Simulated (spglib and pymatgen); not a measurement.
Space group P2₁ (No. 4); a = 7.667 Å, b = 7.665 Å, c = 9.351 Å, α = 90.00°, β = 94.02°, γ = 90.00°

| atom | site | symmetry | x | y | z |
|---|---|---|---|---|---|
| Rb | 2a | 1 | 0.0793 | 0.4874 | 0.1431 |
| Rb | 2a | 1 | 0.3933 | 0.2644 | 0.6101 |
| V | 2a | 1 | 0.5658 | 0.3267 | 0.2445 |
| V | 2a | 1 | 0.0628 | 0.9472 | 0.2564 |
| Se | 2a | 1 | 0.3759 | 0.0325 | 0.0658 |
| Se | 2a | 1 | 0.1179 | 0.7447 | 0.5424 |
| O | 2a | 1 | 0.0903 | 0.3558 | 0.8483 |
| O | 2a | 1 | 0.5786 | 0.1296 | 0.3200 |
| O | 2a | 1 | 0.0179 | 0.1845 | 0.3290 |
| O | 2a | 1 | 0.2333 | 0.8133 | 0.2790 |
| O | 2a | 1 | 0.0268 | 0.3749 | 0.5575 |
| O | 2a | 1 | 0.4069 | 0.4314 | 0.3143 |
| O | 2a | 1 | 0.7707 | 0.4095 | 0.3628 |
| O | 2a | 1 | 0.4692 | 0.2377 | 0.0600 |
| O | 2a | 1 | 0.1720 | 0.0922 | 0.1150 |
| O | 2a | 1 | 0.6752 | 0.4990 | 0.1120 |

Task: Which lines does a powder of this crystal give with Cu Kα radiation (λ = 1.54184 Å)?

Result: Simulated powder pattern, Cu Kα, λ = 1.54184 Å (kinematic, ideal powder, no thermal factors, no anomalous dispersion; the 30 strongest lines at most, above 1 %, up to 2θ = 90°):

```json
[
 {"2θ (°)": "16.37", "d (Å)": "5.414", "I/Imax (%)": "19", "hkl": "(110)"},
 {"2θ (°)": "18.54", "d (Å)": "4.787", "I/Imax (%)": "16", "hkl": "(-1 1 1)"},
 {"2θ (°)": "21.61", "d (Å)": "4.112", "I/Imax (%)": "23", "hkl": "(-1 0 2)"},
 {"2θ (°)": "23.02", "d (Å)": "3.863", "I/Imax (%)": "28", "hkl": "(102)"},
 {"2θ (°)": "23.26", "d (Å)": "3.824", "I/Imax (%)": "24", "hkl": "(200)"},
 {"2θ (°)": "24.53", "d (Å)": "3.629", "I/Imax (%)": "13", "hkl": "(-2 0 1)"},
 {"2θ (°)": "24.57", "d (Å)": "3.624", "I/Imax (%)": "48", "hkl": "(-1 1 2)"},
 {"2θ (°)": "25.12", "d (Å)": "3.545", "I/Imax (%)": "100", "hkl": "(021)"},
 {"2θ (°)": "25.79", "d (Å)": "3.454", "I/Imax (%)": "13", "hkl": "(201)"},
 {"2θ (°)": "25.82", "d (Å)": "3.450", "I/Imax (%)": "21", "hkl": "(112)"},
 {"2θ (°)": "26.04", "d (Å)": "3.422", "I/Imax (%)": "40", "hkl": "(210)"},
 {"2θ (°)": "27.19", "d (Å)": "3.280", "I/Imax (%)": "35", "hkl": "(-2 1 1)"},
 {"2θ (°)": "27.45", "d (Å)": "3.250", "I/Imax (%)": "20", "hkl": "(-1 2 1)"},
 {"2θ (°)": "28.34", "d (Å)": "3.149", "I/Imax (%)": "50", "hkl": "(211)"},
 {"2θ (°)": "30.18", "d (Å)": "2.961", "I/Imax (%)": "12", "hkl": "(022)"},
 {"2θ (°)": "30.26", "d (Å)": "2.954", "I/Imax (%)": "23", "hkl": "(-1 0 3)"},
 {"2θ (°)": "31.44", "d (Å)": "2.845", "I/Imax (%)": "15", "hkl": "(-2 1 2)"},
 {"2θ (°)": "31.92", "d (Å)": "2.804", "I/Imax (%)": "13", "hkl": "(-1 2 2)"},
 {"2θ (°)": "32.49", "d (Å)": "2.756", "I/Imax (%)": "31", "hkl": "(-1 1 3)"},
 {"2θ (°)": "32.92", "d (Å)": "2.721", "I/Imax (%)": "13", "hkl": "(122)"},
 {"2θ (°)": "33.44", "d (Å)": "2.680", "I/Imax (%)": "22", "hkl": "(212)"},
 {"2θ (°)": "33.95", "d (Å)": "2.640", "I/Imax (%)": "23", "hkl": "(113)"},
 {"2θ (°)": "38.16", "d (Å)": "2.358", "I/Imax (%)": "16", "hkl": "(-1 3 1)"},
 {"2θ (°)": "41.61", "d (Å)": "2.170", "I/Imax (%)": "15", "hkl": "(-1 3 2)"},
 {"2θ (°)": "42.41", "d (Å)": "2.131", "I/Imax (%)": "14", "hkl": "(132)"},
 {"2θ (°)": "42.99", "d (Å)": "2.104", "I/Imax (%)": "14", "hkl": "(114)"},
 {"2θ (°)": "43.15", "d (Å)": "2.096", "I/Imax (%)": "29", "hkl": "(-3 2 1)"},
 {"2θ (°)": "44.09", "d (Å)": "2.054", "I/Imax (%)": "14", "hkl": "(231)"},
 {"2θ (°)": "45.97", "d (Å)": "1.974", "I/Imax (%)": "12", "hkl": "(-3 1 3)+(033)"},
 {"2θ (°)": "52.67", "d (Å)": "1.738", "I/Imax (%)": "13", "hkl": "(-3 1 4)"}
]
```

The structure is the DFT-relaxed one (GGA, GGA+U or r2SCAN) of Materials Project entry mp-1209169. Worked out with spglib and pymatgen to 0.01 Å.
